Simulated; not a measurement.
C2HO2 (SMILES O=[C]C=O), doublet, geometry from GFN2-xTB; LC-WPBE/pcseg-1.

Input for the program:
Input for the program:
```yaml
crystal:
  periodic: [false, false, false]
  atoms:
    - {symbol: C, position_ang: [0.30015245, 0.57654307, -0.00320973]}
    - {symbol: C, position_ang: [-0.04616333, -0.74099440, 0.01074143]}
    - {symbol: O, position_ang: [0.81661887, 1.61515168, -0.00946412]}
    - {symbol: O, position_ang: [-1.12307586, -1.33031135, -0.00098104]}
    - {symbol: H, position_ang: [0.92772123, -1.29201474, 0.03837103]}
basis:
  gaussian:
    orbitals: pcseg-1.json
hamiltonian:
  xc: lc_wpbe
magnetization: {spin_polarized: true, initial_magnetization: 1}
```
The basis file holds pcseg-1 in the JSON format of the Basis Set Exchange.

Task: What does the program print? Leave out banner, timings and long lists.

Result: 
```
Functional definition: LC-wPBE
665 factors; their error is unknown
208 factors; integrals over basis functions are off by at most 1.4e-5 eV
mean field evaluation 1: about -6171.6980 eV, gradient 3.5e1 eV
mean field evaluation 2: about -6167.8287 eV, gradient 5.1e1 eV
mean field evaluation 4: about -6176.4446 eV, gradient 1.6e0 eV
mean field evaluation 8: about -6176.4800 eV, gradient 6.6e-2 eV
mean field evaluation 16: about -6176.4367 eV, gradient 3.4e-4 eV
mean field -6176.43674440 eV, -226.9798638175 hartree, gradient 4.3e-5 eV, S^2 0.767710; 0 other end points of the search recorded, 0 dependent functions left out
reference -6176.43674440 eV, -226.9798638176 hartree; 15, 14 occupied and 46, 47 virtual orbitals, 665 factors
Total energy: -6176.43674440 eV, -226.9798638176 hartree
```
